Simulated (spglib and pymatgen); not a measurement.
Space group R3m, hexagonal axes (No. 160); a = b = 4.888 Å, c = 11.456 Å, α = β = 90.00°, γ = 120.00°

| atom | site | symmetry | x | y | z |
|---|---|---|---|---|---|
| Tm | 3a | 3m | 0.0000 | 0.0000 | 0.9980 |
| Be | 3a | 3m | 0.0000 | 0.0000 | 0.3796 |
| Cu | 9b | .m | 0.1685 | 0.3370 | 0.2090 |
| Cu | 3a | 3m | 0.0000 | 0.0000 | 0.7453 |

Question: List the spots of the zero-order Laue zone for the beam along [101].

Answer: one of each Friedel pair, out to 0.92 1/Å (kinematic intensities, thin crystal, no double diffraction; above 0.5 % of the strongest):

| hkl | g (1/Å) | d (Å) | I (%) |
|---|---|---|---|
| 1 -1 -1 | 0.252 | 3.971 | 19 |
| 2 -2 -2 | 0.504 | 1.986 | 100 |
| 1 2 -1 | 0.631 | 1.585 | 6.9 |
| 2 1 -2 | 0.649 | 1.541 | 7.4 |
| 030 | 0.709 | 1.411 | 22 |
| 3 0 -3 | 0.755 | 1.324 | 50 |
| 3 -3 -3 | 0.755 | 1.324 | 48 |
| 1 -4 -1 | 0.856 | 1.168 | 3.6 |
| 4 -1 -4 | 0.920 | 1.086 | 40 |

The structure is the DFT-relaxed one (GGA, GGA+U or r2SCAN) of Materials Project entry mp-1216565. (spglib and pymatgen; tolerance 0.01 Å.)
